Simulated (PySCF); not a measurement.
Gas-phase reaction: SnBr4 + H2 = SnBr2 + 2 HBr

Computed with PySCF and rigid-rotor harmonic-oscillator thermochemistry at 1 bar. † marks an energy on the PBE0/def2-TZVP geometry and frequencies. CCSD(T) freezes the core. All species are closed-shell singlets. B3LYP is the form with VWN-RPA correlation. Sn: scalar-relativistic def2 core potential, no spin-orbit coupling. Br: all electrons, no relativistic terms. CCSD(T) isn't extrapolated to the basis-set limit.

M06-2X/def2-TZVP† gives ΔH°(298 K) = 159 kJ.

### Question
What do PBE0/def2-QZVP†, B3LYP/def2-TZVP†, CCSD(T)/def2-SVP† give?

### Answer
PBE0/def2-QZVP†: 119 kJ; B3LYP/def2-TZVP†: 89 kJ; CCSD(T)/def2-SVP†: 116 kJ. For scale, ΔH°(298 K) is 159 kJ at this level, 133 kJ at ωB97M-V/def2-TZVP†, and runs from -11 to 159 kJ over the 17 levels computed.
